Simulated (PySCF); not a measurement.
Gas-phase reaction: Al2H6 + 6 F + N2 = 2 AlF3.NH3

Method: PySCF energies plus ideal-gas RRHO corrections (1 bar). † marks an energy on the PBE0/def2-TZVP geometry and frequencies; other levels use their own. Open shells (unrestricted): F (multiplicity 2, electronic degeneracy 6); the rest are closed-shell singlets. Spin-orbit splitting is ignored; it lowers the true energy and changes the entropy of F. B3LYP is the form with VWN-RPA correlation. Adducts (AlF3.NH3) have no counterpoise correction, and HF, PBE, BLYP, B3LYP and PBE0 lack dispersion. Al2H6, AlF3.NH3: computed as isolated molecules; such fragments, hydroxides, amides, oligomers or adducts are transient or little studied in the gas. The harmonic model lacks anharmonicity and excited electronic states, which grow with temperature; levels with a mode under 35 cm⁻¹ are left out. Soft modes under 120 cm⁻¹ make the harmonic entropy rough for AlF3.NH3. Warning, point group unlike the PBE0 one: AlF3.NH3 (PBE/def2-SVP).

ΔH° and ΔS° at 298 K: B3LYP/def2-TZVP† -3317 kJ, -728 J/K; PBE/def2-SVP -3419 kJ, -756 J/K; PBE0/def2-QZVP† -3349 kJ, -728 J/K.

With the heat capacities included, give log10 K (1 bar) at 600, 800, 1600, 1800, 2500 K from B3LYP/def2-TZVP†, PBE/def2-SVP, PBE0/def2-QZVP†.


```
T (K)  B3LYP/def2-TZVP†  PBE/def2-SVP  PBE0/def2-QZVP†
-----  ----------------  ------------  ---------------
600               250.4         257.8            253.3
800               178.1         183.3            180.2
1600               69.3          71.2             70.4
1800               57.3          58.8             58.2
2500               30.2          30.9             30.9
```
